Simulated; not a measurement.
Worked example: self-consistent single point of TiAl (P1, 2 atoms in the cell) in the unnamed code.

Level of theory: PBE, PAW files (plane waves; the unnamed code).

```
CELL_PARAMETERS angstrom
      2.81075     0.00000     0.00000
      0.00000     2.81075     0.00000
      0.00000     0.00000     4.06642
ATOMIC_POSITIONS crystal
  Ti 0.49752 0.49329 0.50360
  Al 0.00248 0.00671 0.99640
```

Reference input (self-consistent single point, DFT, PBE, plane waves, PAW files): kpoints.mp_grid.grid = 8 8 6; kpoints.mp_grid.shift = 0.5 0.5 0.5; hamiltonian.xc = pbe; hamiltonian.pseudopotentials = {kind: paw} (an earlier, softer set of the program's PAW files); scf.occupations.method = cold; scf.occupations.width = 0.2 eV. This run's input differs from it in these lines:

```diff
@@ -21,3 +21,3 @@
     method: cold
-    width: 0.2 eV
+    width: 0.3 eV
 output:
```

Output, abridged:

```
SCF iter   1: F=—  HF=-3038.197685 eV  |F-HF|=—  |Δ(HF+E_count)|=         —  Δρ=4.33e-2  dr2=5.88e-1  ethr=3.10e-3  ⟨swp⟩=4.9  Hψ=11447  notcnv=0
all-band conjugate gradients solve this SCF's bands
preconditioner: auto → none
SCF iter   2: F=—  HF=-3038.060241 eV  |F-HF|=—  |Δ(HF+E_count)|=   1.37e-1  S|Δr|=    0.00e0  Δρ=2.33e-2  dr2=2.10e-1  ethr=3.10e-3  ⟨swp⟩=2.0  Hψ=4580  notcnv=0
   [... lines left out ...]
SCF iter   5: F=—  HF=-3037.975918 eV  |F-HF|=—  |Δ(HF+E_count)|=   9.38e-5  S|Δr|=    0.00e0  Δρ=3.43e-4  dr2=9.61e-5  ethr=2.99e-6  ⟨swp⟩=2.0  Hψ=2981  notcnv=0
SCF iter   6: F=—  HF=-3037.975849 eV  |F-HF|=—  |Δ(HF+E_count)|=   6.86e-5  S|Δr|=    0.00e0  Δρ=5.80e-5  dr2=6.29e-7  ethr=6.40e-7  ⟨swp⟩=2.0  Hψ=2920  notcnv=0  defer=4
SCF iter   7: F=-3037.975850 eV  HF=-3037.975850 eV  |F-HF|=2.77e-8  |Δ(HF+E_count)|=   7.34e-7  S|Δr|=    0.00e0  Δρ=1.24e-5  dr2=2.90e-8  ethr=6.67e-10  ⟨swp⟩=5.1  Hψ=10158  notcnv=0
SCF 1 converged in 7 iterations: F = -3037.975850 eV  dr2 = 2.90e-8
Stability not checked (fill_not_monotonic)
Free energy (F): -3037.975850 eV
Internal energy: -3037.982046 eV  (E = F + TS)
E sigma→0 (E₀):  -3037.977915 eV
Entropy (-TS):   0.006196 eV (3.098 meV/atom)
Fermi energy:    11.102513 eV
--- Forces (eV/Å), atoms counted from 1 ---
  atom   1  Ti     0.06260272     0.16893835    -0.17486981
  atom   2  Al    -0.06260449    -0.16894291     0.17486365
--- Stress (GPa, compression-positive) ---
        1.015063       0.018156      -0.034667
        0.018156       0.996291      -0.093533
       -0.034667      -0.093533       1.796400
  P = ⅓ Tr σ = 1.2693 GPa (12.693 kbar)
  The stress holds the Pulay correction. Without it, at fixed plane waves, as pw.x and ABINIT print it: P = 1.2264 GPa
```

The run converged in 7 iterations. Against the reference run the free energy rises by 1.3 meV/atom, the pressure hardly changes (1.26 to 1.27 GPa) and the largest force stays at 0.251 eV/Å.

The starting cell comes from a database of computed structures (which also holds hypothetical and non-ambient phases and stackings), without a prior relaxation at this level. Its atoms were displaced at random from the sites of space group no. 123. Spin polarisation is off. The unnamed code's pressure includes its estimate of the finite-basis (Pulay) stress.

Keys are those of the unnamed code.
